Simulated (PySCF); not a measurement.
Gas-phase reaction: 2 CH3CF3 + C2H6 = 4 CH3F + 2 CF

Computed with PySCF and rigid-rotor harmonic-oscillator thermochemistry at 1 bar. † marks an energy on the PBE0/def2-TZVP geometry and frequencies; other levels use their own. MP2 freezes the core. 6-31G* has spherical d functions here. Open shells (unrestricted): CF (multiplicity 2, electronic degeneracy 4); the rest are closed-shell singlets. Spin-orbit splitting is ignored; it lowers the true energy and changes the entropy of CF. B3LYP is the form with VWN-RPA correlation. MP2 isn't extrapolated to the basis-set limit; its ΔH°(298 K) is 1235.0 kJ in def2-SVP and 1185.1 kJ in def2-TZVPP. The harmonic model lacks anharmonicity and excited electronic states, which grow with temperature; levels with a mode under 35 cm⁻¹ are left out. Internal rotation in CH3CF3, C2H6 is treated as a harmonic vibration of one conformer, which makes the entropy rough.

ΔH° and ΔS° at 298 K: B3LYP/def2-TZVP† 1075 kJ, 516 J/K; BLYP/def2-TZVP† 1028 kJ, 516 J/K; HF/6-31G* 1000 kJ, 522 J/K; M06-2X/def2-TZVP† 1153 kJ, 516 J/K; MP2/def2-SVP† 1235 kJ, 516 J/K.

Problem. With the heat capacities included, give log10 K (1 bar) at 500, 600, 1200, 1400, 1600 K from B3LYP/def2-TZVP†, BLYP/def2-TZVP†, HF/6-31G*, M06-2X/def2-TZVP†, MP2/def2-SVP†.

Solution. 
```json
[
 {"T (K)": "500", "B3LYP/def2-TZVP†": "-85.4", "BLYP/def2-TZVP†": "-80.4", "HF/6-31G*": "-77.2", "M06-2X/def2-TZVP†": "-93.5", "MP2/def2-SVP†": "-102.1"},
 {"T (K)": "600", "B3LYP/def2-TZVP†": "-66.7", "BLYP/def2-TZVP†": "-62.6", "HF/6-31G*": "-59.8", "M06-2X/def2-TZVP†": "-73.5", "MP2/def2-SVP†": "-80.7"},
 {"T (K)": "1200", "B3LYP/def2-TZVP†": "-20.5", "BLYP/def2-TZVP†": "-18.5", "HF/6-31G*": "-16.8", "M06-2X/def2-TZVP†": "-23.9", "MP2/def2-SVP†": "-27.5"},
 {"T (K)": "1400", "B3LYP/def2-TZVP†": "-14.0", "BLYP/def2-TZVP†": "-12.3", "HF/6-31G*": "-10.8", "M06-2X/def2-TZVP†": "-16.9", "MP2/def2-SVP†": "-20.0"},
 {"T (K)": "1600", "B3LYP/def2-TZVP†": "-9.2", "BLYP/def2-TZVP†": "-7.6", "HF/6-31G*": "-6.3", "M06-2X/def2-TZVP†": "-11.7", "MP2/def2-SVP†": "-14.4"}
]
```
